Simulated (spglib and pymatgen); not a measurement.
A powder of Sr3Ca is hexagonal.

Simulated powder pattern, Cu Kα, λ = 1.54184 Å (kinematic, ideal powder, no thermal factors, no anomalous dispersion; the 18 strongest lines at most, above 1 %, up to 2θ = 90°):

| 2θ (°) | I/Imax (%) |
|---|---|
| 17.69 | 6.7 |
| 24.36 | 23 |
| 25.86 | 26 |
| 27.63 | 100 |
| 35.82 | 17 |
| 42.87 | 20 |
| 46.71 | 24 |
| 50.75 | 24 |
| 51.77 | 18 |
| 57.06 | 4.2 |
| 59.31 | 3.7 |
| 65.26 | 8.3 |
| 69.41 | 14 |
| 70.59 | 8.7 |
| 73.43 | 5.8 |
| 73.94 | 3.8 |
| 81.29 | 9.0 |
| 84.34 | 5.4 |

Task: Assign Miller indices and find the cell.

Result: Centring P, a = b = 8.438 Å, c = 6.891 Å, α = β = 90.00°, γ = 120.00°. Lines: 17.69° (1 0 -1 1), 24.36° (2 0 -2 0), 25.86° (0002), 27.63° (2 0 -2 1), 35.82° (2 0 -2 2), 42.87° (2 2 -4 0), 46.71° (2 0 -2 3)+(3 1 -4 1), 50.75° (2 2 -4 2), 51.77° (4 0 -4 1)+(2 1 -3 3), 57.06° (4 0 -4 2), 59.31° (2 0 -2 4), 65.26° (4 0 -4 3)+(5 0 -5 1), 69.41° (4 2 -6 1)+(3 2 -5 3), 70.59° (2 2 -4 4), 73.43° (2 0 -2 5), 73.94° (4 2 -6 2), 81.29° (4 2 -6 3)+(4 3 -7 1), 84.34° (6 0 -6 2). The structure behind the pattern has space group P6₃/mmc (No. 194); the lines alone need not fix it.

The structure is the DFT-relaxed one (GGA, GGA+U or r2SCAN) of Materials Project entry mp-1187116. Worked out with spglib and pymatgen to 0.01 Å.
